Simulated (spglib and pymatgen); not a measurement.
## ZrVGe in I4/mmm

```cif
data_Ge4V4Zr4
_chemical_formula_sum 'Zr4 V4 Ge4'
_space_group_name_H-M_alt 'I4/mmm'
_space_group_IT_number 139
_space_group_name_Hall '-I 4 2'
_cell_length_a 3.73502
_cell_length_b 3.73502
_cell_length_c 14.52789
_cell_angle_alpha 90.000
_cell_angle_beta 90.000
_cell_angle_gamma 90.000
loop_
_atom_site_label
_atom_site_type_symbol
_atom_site_symmetry_multiplicity
_atom_site_Wyckoff_symbol
_atom_site_fract_x
_atom_site_fract_y
_atom_site_fract_z
_atom_site_occupancy
Zr1 Zr 4 e 0.00000 0.00000 0.32378 1
V1 V 4 c 0.00000 0.50000 0.00000 1
Ge1 Ge 4 e 0.00000 0.00000 0.12655 1
```

Question: Describe the stacking of atomic layers parallel to (101) and the surface mesh of an ideal cut.

Answer: Surface mesh 3.735 Å × 7.729 Å, angle 104.0°, area 28.01 Å². The stacking repeats (up to a lateral shift) every 3.617 Å. Layers (atoms within 0.1 Å grouped), per mesh:

```csv
layer,height (Å),atoms,gap to next (Å)
1,0.00,Ge,0.46
2,0.46,V,0.46
3,0.92,Ge,0.71
4,1.63,Zr,0.64
5,2.27,V,0.64
6,2.90,Zr,0.71
```

Structure: Materials Project mp-10311, relaxed with DFT. By spglib and pymatgen, symprec 0.01 Å.
